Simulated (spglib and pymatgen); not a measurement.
Total pair distribution g(r) of the ideal crystal, all pairs weighted alike, broadened by a Gaussian of σ = 0.08 Å:

```
r (Å)  g(r)
-----  ----
1.5    0.00
1.6    0.01
1.7    0.25
1.8    1.67
1.9    2.33
2.0    0.69
2.1    0.04
2.2    0.00
2.3    0.00
2.4    0.02
2.5    0.43
2.6    2.00
2.7    2.04
2.8    0.55
2.9    0.73
3.0    1.97
3.1    2.98
3.2    2.60
3.3    0.69
3.4    0.05
3.5    0.24
3.6    1.01
3.7    1.27
3.8    1.34
3.9    1.08
4.0    0.40
4.1    0.34
4.2    0.53
4.3    0.92
4.4    1.53
4.5    1.22
4.6    0.34
4.7    0.42
4.8    0.98
4.9    0.56
5.0    0.33
5.1    1.04
5.2    1.78
5.3    1.36
5.4    1.26
5.5    1.70
5.6    1.57
5.7    0.86
5.8    0.26
5.9    0.56
6.0    1.18
```

Task: Pick the candidate that matches the pair distribution.
(A) Cs3TiF7, P4/mbm (No. 127), a = b = 8.3911 Å, c = 6.3056 Å, α = β = γ = 90.00°
(B) Na3TiF8, Cmcm (No. 63), a = 7.1158 Å, b = 13.6704 Å, c = 6.4851 Å, α = β = γ = 90.00°
(C) Na2TiF6, P321 (No. 150), a = b = 9.1337 Å, c = 5.0310 Å, α = β = 90.00°, γ = 120.00°
(D) CsTi2Cl7, P2₁/m (No. 11), a = 6.4913 Å, b = 11.3702 Å, c = 7.3782 Å, α = γ = 90.00°, β = 92.89°

Result: A, Cs3TiF7, P4/mbm (No. 127), a = b = 8.3911 Å, c = 6.3056 Å, α = β = γ = 90.00°

Other candidates: Na2TiF6, DFT-relaxed, Materials Project mp-556024; CsTi2Cl7, DFT-relaxed, Materials Project mp-505663; Na3TiF8, DFT-relaxed, Materials Project mp-732175.

The structure is the DFT-relaxed one (GGA, GGA+U or r2SCAN) of Materials Project entry mp-12244. (spglib and pymatgen; tolerance 0.01 Å.)
